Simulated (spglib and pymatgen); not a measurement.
**RbMgCl3: one structure**

This cell was written in a non-standard basis with a shifted origin.

```cif
data_Cl18Mg6Rb6
_chemical_formula_sum 'Cl18 Mg6 Rb6'
_space_group_name_H-M_alt 'P 1'
_space_group_IT_number 1
_cell_length_a 18.98449
_cell_length_b 18.98449
_cell_length_c 7.09524
_cell_angle_alpha 100.770
_cell_angle_beta 111.946
_cell_angle_gamma 21.540
loop_
_space_group_symop_operation_xyz
  'x, y, z'
loop_
_atom_site_label
_atom_site_type_symbol
_atom_site_fract_x
_atom_site_fract_y
_atom_site_fract_z
_atom_site_occupancy
Cl1 Cl 0.09814 0.45965 0.69523 1
Cl2 Cl 0.10562 0.28393 0.85327 1
Cl3 Cl 0.62130 0.93649 0.69523 1
Cl4 Cl 0.26962 0.61993 0.68527 1
Cl5 Cl 0.61358 0.44421 0.70295 1
Cl6 Cl 0.44210 0.28393 0.18975 1
Cl7 Cl 0.77162 0.11793 0.68527 1
Cl8 Cl 0.10810 0.11793 0.52375 1
Cl9 Cl 0.77162 0.11793 0.18727 1
Cl10 Cl 0.60362 0.78593 0.35127 1
Cl11 Cl 0.09042 0.96737 0.17979 1
Cl12 Cl 0.94010 0.78593 0.68775 1
Cl13 Cl 0.09814 0.45965 0.17207 1
Cl14 Cl 0.60362 0.78593 0.85327 1
Cl15 Cl 0.60610 0.61993 0.02175 1
Cl16 Cl 0.61358 0.44421 0.17979 1
Cl17 Cl 0.94010 0.78593 0.18975 1
Cl18 Cl 0.10810 0.11793 0.02175 1
Mg1 Mg 0.35586 0.95193 0.93751 1
Mg2 Mg 0.84951 0.61859 0.76450 1
Mg3 Mg 0.02887 0.61859 0.94386 1
Mg4 Mg 0.85586 0.95193 0.43751 1
Mg5 Mg 0.86221 0.28526 0.11053 1
Mg6 Mg 0.68285 0.28526 0.93117 1
Rb1 Rb 0.43400 0.28526 0.68232 1
Rb2 Rb 0.27772 0.61859 0.19271 1
Rb3 Rb 0.60586 0.95193 0.18751 1
Rb4 Rb 0.11106 0.28526 0.35938 1
Rb5 Rb 0.60066 0.61859 0.51565 1
Rb6 Rb 0.10586 0.95193 0.68751 1
```

Question: Reduce this cell to its standard setting and name the space group.

Answer: Hexagonal, point group 6/mmm, Pearson symbol hP30; the primitive cell holds 30 atoms. Sites, in one of the equivalent choices of origin:

Space group P6₃/mmc (No. 194); a = b = 7.0952 Å, c = 17.6088 Å, α = β = 90.00°, γ = 120.00°

| atom | site | symmetry | x | y | z |
|---|---|---|---|---|---|
| Rb | 4f | 3m. | 0.3333 | 0.6667 | 0.0885 |
| Rb | 2b | -6m2 | 0.0000 | 0.0000 | 0.2500 |
| Mg | 4f | 3m. | 0.6667 | 0.3333 | 0.1603 |
| Mg | 2a | -3m. | 0.0000 | 0.0000 | 0.0000 |
| Cl | 12k | .m. | 0.3320 | 0.1660 | 0.0818 |
| Cl | 6h | mm2 | 0.5077 | 0.0154 | 0.2500 |

Coordinates from mp-662499 of the Materials Project (computed, not measured). Analysis: spglib and pymatgen, 0.01 Å.
